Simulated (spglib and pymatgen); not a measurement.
# V₂Pb₃O₈ structure problem

V₂Pb₃O₈: monoclinic, a = 9.4153 Å, b = 6.2896 Å, c = 7.4774 Å, α = 90.00°, β = 116.62°, γ = 90.00°.

**Question.** Give the spacings of the planes (221) and (313) and the angle between them.

**Answer.** d(221) = 2.173 Å, d(313) = 1.418 Å, angle between normals 32.4°; both lie in the zone [5 -3 -4].

**Question.** Give the spacings of the planes (2 -1 1) and (0 3 -2) and the angle between them.

**Answer.** d(2 -1 1) = 2.712 Å, d(0 3 -2) = 1.776 Å, angle between normals 137.2°; both lie in the zone [-1 4 6].

**Question.** Give the spacings of the planes (123) and (111) and the angle between them.

**Answer.** d(123) = 1.656 Å, d(111) = 3.587 Å, angle between normals 13.4°; both lie in the zone [-1 2 -1].

Structure: Materials Project mp-19903, relaxed with DFT. By spglib and pymatgen, symprec 0.01 Å.
